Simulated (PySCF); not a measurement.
Gas-phase reaction: 2 GaCl₂NH₂ + Cl₂ ⇌ 2 GaHCl₂ + N₂ + 2 HCl

Energies from PySCF, thermal terms from the rigid-rotor harmonic-oscillator model, ideal gas at 1 bar. † marks an energy on the PBE0/def2-TZVP geometry and frequencies; other levels use their own. CCSD(T) freezes the core. 6-31G* has spherical d functions here. All species are closed-shell singlets. Ga: all electrons, no relativistic terms. GaCl₂NH₂, GaHCl₂: computed as isolated molecules; such fragments, hydroxides, amides, oligomers or adducts are transient or little studied in the gas. CCSD(T) isn't extrapolated to the basis-set limit.

```
level                ΔH°(298 K), kJ
-------------------  --------------
BLYP/def2-TZVP†                 -65
CCSD(T)/def2-TZVPP†             ___
HF/6-31G*                      -141
PBE0/def2-TZVP                  -10
ωB97M-V/def2-TZVP†              ___
```

Question: Complete the blanks.

Answer: 
- CCSD(T)/def2-TZVPP†, ΔH°(298 K), kJ: -49
- ωB97M-V/def2-TZVP†, ΔH°(298 K), kJ: -31
